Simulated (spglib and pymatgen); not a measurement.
Space group P6₃/mmc (No. 194); a = 5.7989 Å, b = 5.7989 Å, c = 13.9512 Å, α = 90.00°, β = 90.00°, γ = 120.00°

| atom | site | symmetry | x | y | z |
|---|---|---|---|---|---|
| Ba | 4f | 3m. | 0.3333 | 0.6667 | 0.0911 |
| Ba | 2b | -6m2 | 0.0000 | 0.0000 | 0.2500 |
| Tc | 4f | 3m. | 0.6667 | 0.3333 | 0.1622 |
| Tc | 2a | -3m. | 0.0000 | 0.0000 | 0.0000 |
| O | 12k | .m. | 0.3315 | 0.1657 | 0.0819 |
| O | 6h | mm2 | 0.5074 | 0.0148 | 0.2500 |

Question: Which reflections appear in the electron diffraction pattern down [210]?

Answer: one of each Friedel pair, out to 0.86 1/Å (kinematic intensities, thin crystal, no double diffraction; above 0.5 % of the strongest):

```json
[
 {"hkl": "004", "g (1/Å)": "0.287", "d (Å)": "3.488", "I (%)": "1.1"},
 {"hkl": "1 -2 0", "g (1/Å)": "0.345", "d (Å)": "2.899", "I (%)": "100"},
 {"hkl": "006", "g (1/Å)": "0.430", "d (Å)": "2.325", "I (%)": "18"},
 {"hkl": "1 -2 4", "g (1/Å)": "0.449", "d (Å)": "2.230", "I (%)": "0.6"},
 {"hkl": "1 -2 -4", "g (1/Å)": "0.449", "d (Å)": "2.230", "I (%)": "0.6"},
 {"hkl": "008", "g (1/Å)": "0.573", "d (Å)": "1.744", "I (%)": "1.7"},
 {"hkl": "1 -2 8", "g (1/Å)": "0.669", "d (Å)": "1.494", "I (%)": "1.5"},
 {"hkl": "1 -2 -8", "g (1/Å)": "0.669", "d (Å)": "1.494", "I (%)": "1.5"},
 {"hkl": "2 -4 0", "g (1/Å)": "0.690", "d (Å)": "1.450", "I (%)": "63"},
 {"hkl": "2 -4 6", "g (1/Å)": "0.813", "d (Å)": "1.230", "I (%)": "5.0"},
 {"hkl": "2 -4 -6", "g (1/Å)": "0.813", "d (Å)": "1.230", "I (%)": "5.0"},
 {"hkl": "0 0 12", "g (1/Å)": "0.860", "d (Å)": "1.163", "I (%)": "33"}
]
```

The structure is the DFT-relaxed one (GGA, GGA+U or r2SCAN) of Materials Project entry mp-555174. Analysis: spglib and pymatgen, 0.01 Å.
